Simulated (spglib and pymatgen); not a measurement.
Space group P2₁/c (No. 14); a = 4.9134 Å, b = 12.3785 Å, c = 7.5327 Å, α = 90.00°, β = 127.06°, γ = 90.00°

| atom | site | symmetry | x | y | z |
|---|---|---|---|---|---|
| Mn | 4e | 1 | 0.1736 | 0.2248 | 0.3017 |
| H | 4e | 1 | 0.1706 | 0.6043 | 0.0756 |
| H | 4e | 1 | 0.2279 | 0.5267 | 0.2613 |
| S | 4e | 1 | 0.2646 | 0.8953 | 0.2046 |
| O | 4e | 1 | 0.0407 | 0.3235 | 0.4838 |
| O | 4e | 1 | 0.6682 | 0.3375 | 0.0853 |
| O | 4e | 1 | 0.4330 | 0.3696 | 0.2960 |
| O | 4e | 1 | 0.1179 | 0.5941 | 0.1815 |

Q: List the spots of the zero-order Laue zone for the beam along [101].

A: one of each Friedel pair, out to 0.48 1/Å (kinematic intensities, thin crystal, no double diffraction; above 0.5 % of the strongest):

```tsv
hkl	g (1/Å)	d (Å)	I (%)
020	0.162	6.189	100
1 1 -1	0.219	4.559	18
1 -1 -1	0.219	4.559	18
1 2 -1	0.260	3.844	29
1 -2 -1	0.260	3.844	29
1 3 -1	0.317	3.157	68
1 -3 -1	0.317	3.157	68
040	0.323	3.095	43
2 0 -2	0.408	2.452	77
2 1 -2	0.416	2.405	5.9
2 -1 -2	0.416	2.405	5.9
1 5 -1	0.452	2.210	17
1 -5 -1	0.452	2.210	17
2 3 -2	0.474	2.108	22
2 -3 -2	0.474	2.108	22
060	0.485	2.063	12
```

Structure: Materials Project mp-23999, relaxed with DFT. Analysis: spglib and pymatgen, 0.01 Å.
